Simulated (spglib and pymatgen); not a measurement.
Given:

```cif
data_Dy5Ir19P12
_chemical_formula_sum 'Dy5 P12 Ir19'
_space_group_name_H-M_alt 'P 1'
_space_group_IT_number 1
_cell_length_a 12.63918
_cell_length_b 12.63918
_cell_length_c 3.96275
_cell_angle_alpha 90.000
_cell_angle_beta 90.000
_cell_angle_gamma 120.000
loop_
_space_group_symop_operation_xyz
  'x, y, z'
loop_
_atom_site_label
_atom_site_type_symbol
_atom_site_fract_x
_atom_site_fract_y
_atom_site_fract_z
_atom_site_occupancy
Dy1 Dy 0.66667 0.33333 0.50000 1
Dy2 Dy 0.33333 0.66667 0.50000 1
Dy3 Dy 0.18325 0.18325 0.00000 1
Dy4 Dy 0.81675 0.00000 0.00000 1
Dy5 Dy 0.00000 0.81675 0.00000 1
P1 P 0.35635 0.35635 0.50000 1
P2 P 0.64365 0.00000 0.50000 1
P3 P 0.00000 0.64365 0.50000 1
P4 P 0.82920 0.31180 0.00000 1
P5 P 0.68820 0.51740 0.00000 1
P6 P 0.48260 0.17080 0.00000 1
P7 P 0.17080 0.48260 0.00000 1
P8 P 0.31180 0.82920 0.00000 1
P9 P 0.51740 0.68820 0.00000 1
P10 P 0.82205 0.82205 0.50000 1
P11 P 0.17795 0.00000 0.50000 1
P12 P 0.00000 0.17795 0.50000 1
Ir1 Ir 0.63940 0.13370 0.00000 1
Ir2 Ir 0.86630 0.50570 0.00000 1
Ir3 Ir 0.49430 0.36060 0.00000 1
Ir4 Ir 0.36060 0.49430 0.00000 1
Ir5 Ir 0.13370 0.63940 0.00000 1
Ir6 Ir 0.50570 0.86630 0.00000 1
Ir7 Ir 0.53505 0.53505 0.50000 1
Ir8 Ir 0.46495 0.00000 0.50000 1
Ir9 Ir 0.00000 0.46495 0.50000 1
Ir10 Ir 0.71555 0.71555 0.00000 1
Ir11 Ir 0.28445 0.00000 0.00000 1
Ir12 Ir 0.00000 0.28445 0.00000 1
Ir13 Ir 0.81930 0.19460 0.50000 1
Ir14 Ir 0.80540 0.62470 0.50000 1
Ir15 Ir 0.37530 0.18070 0.50000 1
Ir16 Ir 0.18070 0.37530 0.50000 1
Ir17 Ir 0.19460 0.81930 0.50000 1
Ir18 Ir 0.62470 0.80540 0.50000 1
Ir19 Ir 0.00000 0.00000 0.50000 1
```

What is the symmetry of this crystal? Give space group, standard cell and sites.

Hexagonal, point group -6m2, Pearson symbol hP36; the primitive cell holds 36 atoms. Sites, in one of the equivalent choices of origin:

Space group P-62m (No. 189); a = b = 12.639 Å, c = 3.963 Å, α = β = 90.00°, γ = 120.00°

| atom | site | symmetry | x | y | z |
|---|---|---|---|---|---|
| Dy | 2d | -6.. | 0.3333 | 0.6667 | 0.5000 |
| Dy | 3f | m2m | 0.1832 | 0.1832 | 0.0000 |
| P | 3g | m2m | 0.3563 | 0.3563 | 0.5000 |
| P | 6j | m.. | 0.1708 | 0.4826 | 0.0000 |
| P | 3g | m2m | 0.8220 | 0.8220 | 0.5000 |
| Ir | 6j | m.. | 0.1337 | 0.6394 | 0.0000 |
| Ir | 3g | m2m | 0.5350 | 0.5350 | 0.5000 |
| Ir | 3f | m2m | 0.0000 | 0.2845 | 0.0000 |
| Ir | 6k | m.. | 0.1807 | 0.3753 | 0.5000 |
| Ir | 1b | -62m | 0.0000 | 0.0000 | 0.5000 |

The structure is the DFT-relaxed one (GGA, GGA+U or r2SCAN) of Materials Project entry mp-1225469. Worked out with spglib and pymatgen to 0.01 Å.
